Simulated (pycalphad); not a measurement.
Effect of Ti content in Ta-Ti

All values are pycalphad results on the COST 507 light-alloy database (1999) (1 atm), not direct measurements. These are 1990s assessments: newer ones move some temperatures and phases. Amounts are mole fractions of atoms. Diffusion is slow at the low end, where real alloys seldom reach equilibrium.

| alloy | liquidus (°C) | first solid | solidus (°C) | phases at 977 °C |
|---|---|---|---|---|
| Ta-16.6Ti (at.%) | 2752 | BCC_A2 | 2541 | BCC_A2 1.00 |
| Ta-24.9Ti (at.%) | 2620 | BCC_A2 | 2384 | BCC_A2 1.00 |
| Ta-33.2Ti (at.%) | (withheld) | BCC_A2 | (withheld) | BCC_A2 1.00 |

Task: Some entries are withheld; supply them.

Result: 
- Ta-33.2Ti (at.%), liquidus (°C): 2491
- Ta-33.2Ti (at.%), solidus (°C): 2257

BCC_A2 is bcc.
